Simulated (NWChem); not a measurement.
```csv
,SMILES,formula,geometry optimised at
A,O=C[SiH2]CO,C2H6O2Si,B3LYP/6-31G* (spherical d)
B,[C@@H]1(O)[SiH2]OC1,C2H6O2Si,B3LYP/6-31G* (spherical d)
C,[SiH2](N)CC,C2H9NSi,PBE0/def2-SVP
D,[SiH3]OCC=O,C2H6O2Si,B3LYP/6-31G* (spherical d)
```

**Question.** Rank by dipole moment, lowest first, as NWChem gives it at TPSSh/def2-TZVP. Flexible species stand in one conformer each, which need not be the lowest.

**Answer.** C (0.91 D), A (1.66 D), B (2.33 D), D (3.30 D)
